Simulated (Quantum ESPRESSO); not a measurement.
# Dipole at the next field: 2H-NbOSe, 1 layer

How the rows were computed: Quantum ESPRESSO 7.5, PBE, GBRV ultrasoft; sawtooth field along the normal with dipole correction, ions clamped, threshold 1e-9 Ry; cell area 8.995 Å².

```tsv
field (V/Å)	dipole (e Å a cell)
0	−0.01341
0.1	0.00895
0.2	0.03133
```

One more run was made and is withheld. What is the dipole at −0.2 V/Å, and what electrostatic thickness 4πα/A follows from the rows?

**Fit.** The slope is (0.03133 − (−0.01341))/0.2 = 0.2237 e Å²/V, so 4πα/A = 180.95 × 0.2237/8.995 = 4.50 Å. Linear response gives p = −0.01341 + 0.2237 × (−0.2) = −0.05815 e Å; a parabola through the three rows gives −0.05807.

**The withheld run.** p = −0.05811 e Å. The line misses by 0.1 % of the induced dipole and the parabola by 0.1 %. The response is linear over this range.

**Limits.** Electrons alone respond; local and semilocal functionals tend to overscreen.

Wall times in the study that this comes from, which may hold more runs than are used here (Quantum ESPRESSO's pw.x, SCF, PBE, NbSeO, 3 atoms, k-mesh 12×12×1, cutoff 40 Ry): 4 runs, 29 to 35 s each, on 4 MPI ranks of Arm Neoverse V2, shared host.

[Logs are printed without paths, hosts, clocks, repeated set-up lines and the standing remarks that a program may print on its own settings, such as how far it seeks lower states.]
